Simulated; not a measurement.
Two spin states of CH+, each at its own minimum; 2S+1 = 1, 3, 5 were tried, and our sources give no spin for the ground state.

```json
[
 {"level": "PBE/def2-TZVPP", "energy of the multiplicity-3 state above the multiplicity-1 state (kcal/mol)": "17.59"},
 {"level": "PBE0/def2-TZVPP", "energy of the multiplicity-3 state above the multiplicity-1 state (kcal/mol)": "15.97"},
 {"level": "wB97X-V/def2-TZVPP", "energy of the multiplicity-3 state above the multiplicity-1 state (kcal/mol)": "23.93"},
 {"level": "CCSD/def2-TZVPP", "energy of the multiplicity-3 state above the multiplicity-1 state (kcal/mol)": "26.60"},
 {"level": "CCSD(T)/def2-TZVPP", "energy of the multiplicity-3 state above the multiplicity-1 state (kcal/mol)": "27.01"}
]
```

The rows run from 15.97 (PBE0/def2-TZVPP) to 27.01 kcal/mol (CCSD(T)/def2-TZVPP). The 3 functionals in def2-TZVPP without D3 or D4 span 7.96, from PBE0 to wB97X-V.

Each state is the lowest solution found for its spin in def2 and cc sets. The singlet is a restricted closed-shell determinant, which can mix singlet states where a π or δ shell is part-filled.

Cores are frozen in the correlated methods.

Doubts at one or more of the structures used: a restricted determinant that unrestricted orbitals would lower (CCSD/def2-TZVPP, CCSD(T)/def2-TZVPP).

Run with an electronic-structure code (Gaussian basis) for Hartree–Fock, density functionals and correlated methods. Values without a source in brackets are computed.

The program is a quantum-chemistry and plane-wave code.
